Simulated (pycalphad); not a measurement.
Computed with pycalphad from the COST 507 light-alloy database (1999), at 1 atm. These are 1990s assessments: newer ones move some temperatures and phases. Not assessed as a whole: an extrapolation from subsystems, which can miss ternary compounds. Phase fractions are per mole of atoms.

Task: Give the equilibrium state of Al-1.83Mg-2.38Zn-4.35Cu (at.%) at 700 K.

Result: FCC_A1, fraction 0.898, with 2.0 Mg, 2.6 Zn, 1.2 Cu at.%; ALCU_THETA, fraction 0.101, with no Mg, no Zn, 32.7 Cu at.%; SPHASE, fraction 0.001, with 25.0 Mg, no Zn, 25.0 Cu at.%.

Task: Give the equilibrium state of Al-1.83Mg-2.38Zn-4.35Cu (at.%) at 780 K.

Result: FCC_A1, fraction 0.866, with 1.3 Mg, 1.9 Zn, 2.2 Cu at.%; LIQUID, fraction 0.127, with 5.6 Mg, 5.9 Zn, 17.4 Cu at.%; ALCU_THETA, fraction 0.007, with no Mg, no Zn, 32.2 Cu at.%.

Database names, with the compositions (at.%) that they take in these runs: ALCU_THETA: Al 67 Cu 32; SPHASE: Al 50 Mg 25 Cu 25. FCC_A1 is fcc. An entry "none" or "no" means that the model of the phase leaves that element out.
